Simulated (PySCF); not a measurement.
Gas-phase reaction: SiHF + 2 H ⇌ SiH3F

Computed with PySCF (xtb for GFN2) and rigid-rotor harmonic-oscillator thermochemistry at 1 bar. † marks an energy on the PBE0/def2-TZVP geometry and frequencies; other levels use their own. CCSD(T) freezes the core. 6-31G* has spherical d functions here. Open shells (unrestricted): H (multiplicity 2); the rest are closed-shell singlets. GFN2 has no spin-polarisation term. B3LYP is the form with VWN-RPA correlation. SiHF: computed as isolated molecules; such fragments, hydroxides, amides, oligomers or adducts are transient or little studied in the gas. CCSD(T) isn't extrapolated to the basis-set limit; its ΔH°(298 K) is -611.3 kJ in def2-SVP and -634.1 kJ in def2-TZVPP. The harmonic model lacks anharmonicity and excited electronic states, which grow with temperature; levels with a mode under 35 cm⁻¹ are left out.

| level | ΔE electronic, kJ | ΔH°(298 K), kJ | ΔS°(298 K), J/K | ΔG°(1200 K), kJ |
|---|---|---|---|---|
| B3LYP/def2-TZVP† | -672 | -634 | -230 | -342 |
| BLYP/def2-TZVP† | -650 | -612 | -230 | -320 |
| CCSD(T)/def2-SVP† | -649 | -611 | -230 | -319 |
| GFN2-xTB | -788 | -753 | -227 | -467 |
| HF/6-31G* | -578 | -536 | -231 | -241 |
| HF/def2-TZVP† | -585 | -547 | -230 | -255 |
| M06-2X/def2-TZVP† | -669 | -632 | -230 | -339 |
| PBE/def2-SVP | -644 | -608 | -230 | -316 |
| r2SCAN/def2-TZVP† | -684 | -646 | -230 | -354 |
ΔH° is lowest at GFN2-xTB and highest at HF/6-31G*. No reference value is set beside these.
